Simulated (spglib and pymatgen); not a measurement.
Space group I4/mcm (No. 140); a = 7.719 Å, b = 7.719 Å, c = 11.446 Å, α = 90.00°, β = 90.00°, γ = 90.00°

```csv
atom,site,symmetry,x,y,z
Y,4a,422,0.0000,0.0000,0.2500
Co,16k,m..,0.1984,0.0695,0.0000
Co,16l,..m,0.3694,0.1306,0.1805
Co,4d,m.mm,0.0000,0.5000,0.0000
Si,16l,..m,0.1689,0.3311,0.1228
```

**Question.** Decompose the zone-centre vibrations into irreducible representations and say which are IR or Raman active.

**Answer.** Point group 4/mmm, 28 atoms in the primitive cell, 84 modes. Γ = 6A1g + 5A2g + 4B1g + 6B2g + 9Eg + 3A1u + 7A2u + 6B1u + 3B2u + 13Eu. Acoustic: A2u + Eu. IR active: 6A2u + 12Eu. Raman active: 6A1g + 4B1g + 6B2g + 9Eg. Silent: 5A2g + 3A1u + 6B1u + 3B2u. (Labels as in phonopy's character tables, standard setting.)

Structure: Materials Project mp-1193464, relaxed with DFT. Analysis: spglib and pymatgen, 0.01 Å.
